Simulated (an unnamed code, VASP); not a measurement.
# Cross-check of TaCuSn (TaCuSn in the AlB2 type) between VASP and the unnamed code

One calculation is typed for both programs; each brings its own data sets. How far apart do they land? The cell is generated by rule, not measured, and may not be a known phase. The cell is taken from a series of runs on this material, whose earlier steps may have relaxed, scaled, displaced or heated it; both programs get it as it stands.

Main program and level: unnamed code; plane waves, with VASP 6.6.1 beside it; LDA.

The structure was built from a prototype and need not be the compound's stable phase.

## 1. The structure

The structure is hexagonal, space group P-6m2 (No. 187). Conventional cell: a = 4.383 Å, b = 4.383 Å, c = 2.933 Å, α = 90.00°, β = 90.00°, γ = 120.00°. Ta has 6 Sn at 2.92 Å and 6 Cu at 2.92 Å and 2 Ta at 2.93 Å nearest. Nearest to Sn lie 3 Cu at 2.53 Å and 6 Ta at 2.92 Å and 2 Sn at 2.93 Å. Nearest to Cu lie 3 Sn at 2.53 Å and 6 Ta at 2.92 Å and 2 Cu at 2.93 Å. Farther neighbours are not listed.

Coordinates:

```
Ta Sn Cu
1.0
     4.38310    0.00000    0.00000
    -2.19155    3.79588    0.00000
     0.00000    0.00000    2.93328
Ta Sn Cu
1 1 1
Cartesian
  0.0000 0.0000 0.0000
  0.0000 2.5306 1.4666
  2.1916 1.2653 1.4666
```

## 2. VASP: relaxation of cell and atoms, LDA, pair 1

The relaxed volume is the usual yardstick between codes: in a stiff, nearly cubic crystal its relative difference is about their pressure difference at one cell divided by the bulk modulus.

Lines of VASP's logs that name or quote its potential files are left out.

Input file INCAR:

```
SYSTEM = TaCuSn
PREC = Accurate
ENCUT = 600
EDIFF = 1E-07
NELM = 120
ISMEAR = 1
SIGMA = 0.2
LREAL = .FALSE.
ALGO = Normal
GGA = PW92
NBANDS = 24
LASPH = .TRUE.
LORBIT = 11
LWAVE = .FALSE.
LCHARG = .FALSE.
ISIF = 3
IBRION = 2
NSW = 80
EDIFFG = -0.005
GGA_COMPAT = .FALSE.
NELMIN = 4
KPAR = 2
```

Input file POSCAR:

```
TaCuSn
1.0
    4.3831040000      0.0000000000      0.0000000000
   -2.1915520000      3.7958800000      0.0000000000
    0.0000000000      0.0000000000      2.9332790000
Ta Sn Cu
1 1 1
Direct
    0.0000000000      0.0000000000      0.0000000000
    0.3333333333      0.6666666667      0.5000000000
    0.6666666667      0.3333333333      0.5000000000
```

Input file KPOINTS:

```
Automatic mesh
0
Gamma
9 9 10
0 0 0
```

PAW data sets: Ta_pv, Sn_d and Cu (LDA family, release 64).

The run is started by

```sh
$ mpirun -np 2 vasp_std
```

Numbers of over 12 decimals in the logs are rounded to 6 here.

What it wrote:

```text
[banner, memory and clock lines left out]
running    2 mpi-ranks, on    1 nodes
 distrk:  each k-point on    1 cores,    2 groups
 distr:  one band on    1 cores,    1 groups

 POSCAR found type information on POSCAR TaSnCu
 POSCAR found :  3 types and       3 ions
|                                                                             |
|               ----> ADVICE to this user running VASP <----                  |
|                                                                             |
|     You enforced a specific xc type in the INCAR file but a different       |
|     [... a line on the potential file left out ...]
|     I HOPE YOU KNOW WHAT YOU ARE DOING!                                     |
|                                                                             |

 LDA part: xc-table for (Slater(with rela. corr.)+PW92), standard interpolation
 POSCAR, INCAR and KPOINTS ok, starting setup
 FFT: planning ... GRIDC
 FFT: planning ... GRID_SOFT
 FFT: planning ... GRID
 WAVECAR not read
 entering main loop
       N       E                     dE             d eps       ncg     rms          rms(c)
DAV:   1     0.320307282559E+03    0.32031E+03   -0.19784E+04  3544   0.260E+03
DAV:   2     0.595793691817E+01   -0.31435E+03   -0.30709E+03  3504   0.530E+02
DAV:   3    -0.228293456931E+02   -0.28787E+02   -0.28190E+02  4432   0.155E+02
DAV:   4    -0.236904862951E+02   -0.86114E+00   -0.85945E+00  3848   0.275E+01
DAV:   5    -0.237277654237E+02   -0.37279E-01   -0.37275E-01  5408   0.613E+00    0.175E+01
DAV:   6    -0.246903639659E+02   -0.96260E+00   -0.39643E+01  3584   0.149E+02    0.115E+01
DAV:   7    -0.215670459763E+02    0.31233E+01   -0.10703E+01  4104   0.702E+01    0.441E+00
DAV:   8    -0.216110065645E+02   -0.43961E-01   -0.18768E+00  4744   0.272E+01    0.310E+00
DAV:   9    -0.215137452357E+02    0.97261E-01   -0.10743E+00  4760   0.261E+01    0.121E+00
DAV:  10    -0.214868479661E+02    0.26897E-01   -0.14158E-01  4712   0.945E+00    0.206E-01
DAV:  11    -0.214874127376E+02   -0.56477E-03   -0.10722E-02  4848   0.170E+00    0.208E-01
DAV:  12    -0.214871856363E+02    0.22710E-03   -0.96064E-04  4688   0.660E-01    0.689E-02
DAV:  13    -0.214871693784E+02    0.16258E-04   -0.17601E-04  4992   0.275E-01    0.185E-02
DAV:  14    -0.214871696660E+02   -0.28758E-06   -0.19623E-05  4976   0.441E-02    0.145E-02
DAV:  15    -0.214871688347E+02    0.83133E-06   -0.21133E-06  4976   0.296E-02    0.224E-03
DAV:  16    -0.214871688254E+02    0.92750E-08   -0.22532E-07  2680   0.352E-03
   1 F= -.21487169E+02 E0= -.21487420E+02  d E =-.214872E+02
 curvature:   0.00 expect dE= 0.000E+00 dE for cont linesearch  0.000E+00
 trial: gam= 0.00000 g(F)=  0.110E-44 g(S)=  0.121E-02 ort = 0.000E+00 (trialstep = 0.100E+01)
 search vector abs. value=  0.121E-02
 bond charge predicted
       N       E                     dE             d eps       ncg     rms          rms(c)
DAV:   1    -0.215143098908E+02   -0.27141E-01   -0.53154E-01  4368   0.144E+01    0.126E+00
DAV:   2    -0.215037018669E+02    0.10608E-01   -0.19056E-01  4040   0.117E+01    0.828E-01
DAV:   3    -0.214891676311E+02    0.14534E-01   -0.74095E-02  4160   0.734E+00    0.351E-01
DAV:   4    -0.214872081926E+02    0.19594E-02   -0.59737E-03  4696   0.157E+00    0.116E-01
DAV:   5    -0.214869894534E+02    0.21874E-03   -0.39669E-04  5288   0.366E-01    0.389E-02
DAV:   6    -0.214869628243E+02    0.26629E-04   -0.55012E-05  4808   0.567E-02    0.926E-03
DAV:   7    -0.214869626971E+02    0.12729E-06   -0.22425E-06  4736   0.310E-02    0.403E-03
DAV:   8    -0.214869626234E+02    0.73610E-07   -0.52010E-07  3832   0.136E-02
   2 F= -.21486963E+02 E0= -.21487222E+02  d E =0.206202E-03
 trial-energy change:    0.000206  1 .order    0.000244   -0.001211    0.001700
 step:   0.4354(harm=  0.4160)  dis= 0.00000  next Energy=   -21.487436 (dE=-0.267E-03)
 bond charge predicted
       N       E                     dE             d eps       ncg     rms          rms(c)
DAV:   1    -0.214962748926E+02   -0.93122E-02   -0.16790E-01  4368   0.801E+00    0.730E-01
DAV:   2    -0.214933682695E+02    0.29066E-02   -0.67151E-02  4032   0.699E+00    0.482E-01
DAV:   3    -0.214880628307E+02    0.53054E-02   -0.24334E-02  4168   0.420E+00    0.182E-01
DAV:   4    -0.214875276133E+02    0.53522E-03   -0.17429E-03  4840   0.747E-01    0.666E-02
DAV:   5    -0.214874584862E+02    0.69127E-04   -0.12144E-04  5072   0.238E-01    0.217E-02
DAV:   6    -0.214874507340E+02    0.77522E-05   -0.22359E-05  4312   0.408E-02    0.531E-03
DAV:   7    -0.214874507087E+02    0.25332E-07   -0.13174E-06  4216   0.258E-02    0.267E-03
DAV:   8    -0.214874506802E+02    0.28461E-07   -0.33607E-07  3488   0.114E-02
   3 F= -.21487451E+02 E0= -.21487706E+02  d E =-.281855E-03
 curvature:  -0.21 expect dE=-0.316E-06 dE for cont linesearch -0.179E-06
 trial: gam= 0.00000 g(F)=  0.273E-44 g(S)=  0.152E-05 ort =-0.323E-04 (trialstep = 0.887E+00)
 search vector abs. value=  0.152E-05
 reached required accuracy - stopping structural energy minimisation
```

OUTCAR, selected parts (step 2):

```text
ion  position               nearest neighbor table
   1  0.000  0.000  0.000-   2 2.92   3 2.92   2 2.92   3 2.92   3 2.92   3 2.92   2 2.92   2 2.92
                             3 2.92   3 2.92   2 2.92   2 2.92
   2  0.333  0.667  0.500-   3 2.53   3 2.53   3 2.53   1 2.92   1 2.92   1 2.92   1 2.92   1 2.92
                             1 2.92
   3  0.667  0.333  0.500-   2 2.53   2 2.53   2 2.53   1 2.92   1 2.92   1 2.92   1 2.92   1 2.92
                             1 2.92

  LATTYP: Found a hexagonal cell.
 ALAT       =     4.3831040000
 C/A-ratio  =     0.6692241389

 Subroutine GETGRP returns: Found 12 space group operations
 (whereof 12 operations were pure point group operations)

The static configuration has the point symmetry D_3h.

 Found     72 irreducible k-points:

   k-points           NKPTS =     72   k-points in BZ     NKDIM =     72   number of bands    NBANDS=     24

   dimension x,y,z NGX =    36 NGY =   36 NGZ =   24
   dimension x,y,z NGXF=    72 NGYF=   72 NGZF=   48

   ENCUT  =  600.0 eV  44.10 Ry    6.64 a.u.   8.75  8.75  5.86*2*pi/ulx,y,z

   NELECT =      36.0000    total number of electrons

 k-points in reciprocal lattice and weights: Automatic mesh
   0.00000000  0.00000000  0.00000000       0.001
   0.11111111  0.00000000  0.00000000       0.007
   0.22222222  0.00000000  0.00000000       0.007
   0.33333333  0.00000000  0.00000000       0.007
   0.44444444  0.00000000  0.00000000       0.007
   0.11111111  0.11111111  0.00000000       0.007
   0.22222222  0.11111111  0.00000000       0.015
   0.33333333  0.11111111  0.00000000       0.015
   0.44444444  0.11111111  0.00000000       0.007
[...]
0.33333333  0.22222222  0.50000000       0.015
   0.33333333  0.33333333  0.50000000       0.002

 average (electrostatic) potential at core
       1 -34.2708       2 -97.5952       3 -63.5414

 E-fermi :   9.2665

 k-point     1 :       0.0000    0.0000    0.0000
  band No.  band energies     occupation
    ...
     13       5.8416      2.00000
     14       5.8416      2.00000
     15       6.3002      2.00000
     16       6.3002      2.00000
     17       6.7918      2.00000
     18       9.7431     -0.00384
     19      11.6996     -0.00000
     20      11.6996     -0.00000
     21      11.9094     -0.00000
     22      11.9094     -0.00000
    ...

 k-point     2 :       0.1111    0.0000    0.0000
  band No.  band energies     occupation
    ...
     13       5.8391      2.00000
     14       5.8412      2.00000
     15       6.0882      2.00000
     16       6.3081      2.00000
     17       6.9007      2.00000
     18      10.3029     -0.00000
     19      11.1569     -0.00000
     20      11.5089     -0.00000
     21      11.5201     -0.00000
     22      11.7042     -0.00000
    ...

 k-point     3 :       0.2222    0.0000    0.0000
  band No.  band energies     occupation
    ...
     13       5.7559      2.00000
     14       5.8326      2.00000
     15       5.8367      2.00000
     16       6.3411      2.00000
     17       6.9909      2.00000
     18       9.9714     -0.00001
     19      10.6848     -0.00000
     20      11.1920     -0.00000
     21      11.6700     -0.00000
     22      11.7159     -0.00000
    ...

  Total       -0.0018946     -0.0018946     -0.0093489      0.0000000     -0.0000000     -0.0000000
  in kB       -0.0619938     -0.0619938     -0.3059002      0.0000000     -0.0000000     -0.0000000
  external PRESSURE =      -0.1432959 kB  Pullay stress =       0.0000000 kB

  energy-cutoff  :      600.00
  volume of cell :       48.97
      direct lattice vectors                 reciprocal lattice vectors
     4.388108117  0.000000000  0.000000000     0.227888642  0.131571548  0.000000000
    -2.194054058  3.800213694 -0.000000000    -0.000000000  0.263143097  0.000000000
     0.000000000 -0.000000000  2.936335398    -0.000000000  0.000000000  0.340560551

 POSITION                                       TOTAL-FORCE (eV/Angst)
 -----------------------------------------------------------------------------------
      0.00000     -0.00000      0.00000         0.000000      0.000000      0.000000
     -0.00000      2.53348      1.46817        -0.000000      0.000000      0.000000
      2.19405      1.26674      1.46817        -0.000000     -0.000000     -0.000000
 -----------------------------------------------------------------------------------
    total drift:                               -0.000002     -0.000004     -0.000000

  FREE ENERGIE OF THE ION-ELECTRON SYSTEM (eV)
  ---------------------------------------------------
  free  energy   TOTEN  =       -21.4874506802 eV

  energy  without entropy=      -21.4882154489  energy(sigma->0) =      -21.48770560

 reached required accuracy - stopping structural energy minimisation

 total charge
# of ion       s       p       d       tot
------------------------------------------
    1        0.295   6.120   2.427   8.842
    2        1.109   1.474  10.096  12.679
    3        0.448   0.451   9.177  10.076
--------------------------------------------------
tot          1.853   8.045  21.700  31.597

[... 3 further parts left out ...]
```

The run keeps the 12 symmetry operations of its start, so it cannot find a distortion of lower symmetry.

(Part 1 of 3 ends here.)

[Lines on the potential files, build, host, timing and source positions are cut from VASP's logs without a mark.]

[Logs are printed without paths, hosts, clocks, repeated set-up lines and the standing remarks that a program may print on its own settings, such as how far it seeks lower states.]

[Hosts, paths, dates, database ids (printed as entryN), source tags and the programs' standing remarks are cut or masked in the printed files.]

[VASP runs that did not converge can be left out without a line of their own.]
